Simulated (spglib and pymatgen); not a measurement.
CsCr(MoO$_{4}$)$_{2}$ in P-3m1

Space group P-3m1 (No. 164); a = b = 5.7764 Å, c = 8.2518 Å, α = β = 90.00°, γ = 120.00°

```
atom  site  symmetry       x       y       z
----  ----  --------  ------  ------  ------
Cs      1a      -3m.  0.0000  0.0000  0.0000
Cr      1b      -3m.  0.0000  0.0000  0.5000
Mo      2d       3m.  0.6667  0.3333  0.2914
O       2d       3m.  0.6667  0.3333  0.0788
O       6i       .m.  0.3220  0.1610  0.3571
```

Problem. Describe the stacking of atomic layers parallel to (100) and the surface mesh of an ideal cut.

Solution. Surface mesh 5.776 Å × 8.252 Å, angle 90.0°, area 47.67 Å². The stacking repeats (up to a lateral shift) every 5.002 Å. Layers (atoms within 0.1 Å grouped), per mesh:

| layer | height (Å) | atoms | formal charge | gap to next (Å) |
|---|---|---|---|---|
| 1 | 0.02 | Mo O2 | +2 | 0.84 |
| 2 | 0.86 | O2 | -4 | 0.81 |
| 3 | 1.67 | Cr Cs | +4 | 0.81 |
| 4 | 2.47 | O2 | -4 | 0.84 |
| 5 | 3.32 | O2 Mo | +2 | 1.71 |

With formal charges Cs +1, Cr +3, Mo +6, O -2: the layers are charged, but a repeat unit that starts at layer 1 has no dipole, Tasker type II (non-polar for that cut).

The structure is the DFT-relaxed one (GGA, GGA+U or r2SCAN) of Materials Project entry mp-1213686. Analysis: spglib and pymatgen, 0.01 Å.
